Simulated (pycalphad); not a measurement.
# Effect of Y content in Cu-Y

Computed with pycalphad from the COST 507 light-alloy database (1999), at 1 atm. These are 1990s assessments: newer ones move some temperatures and phases. Phase fractions are per mole of atoms. Diffusion is slow at the low end, where real alloys seldom reach equilibrium.

```csv
alloy,liquidus (K),first solid,solidus (K),phases at 550 K
Cu-13.25Y (at.%),1184,CU6Y,1160,"CU6Y 0.92, FCC_A1 0.08"
Cu-26.5Y (at.%),1195,CU7Y2,1149,"CU7Y2 0.61, CU2Y_R 0.39"
Cu-53Y (at.%),1213,CUY,1070,"CUY 0.94, HCP_A3 0.06"
Cu-79.5Y (at.%),1553,HCP_A3,1070,"HCP_A3 0.59, CUY 0.41"
```

Database names, with the compositions (at.%) that they take in these runs: CU6Y: Cu 85-87 Y 13-15; CU7Y2: Cu 78 Y 22; CU2Y_R: Cu 67 Y 33; CUY: Cu 50 Y 50. FCC_A1 is fcc; HCP_A3 is hcp.
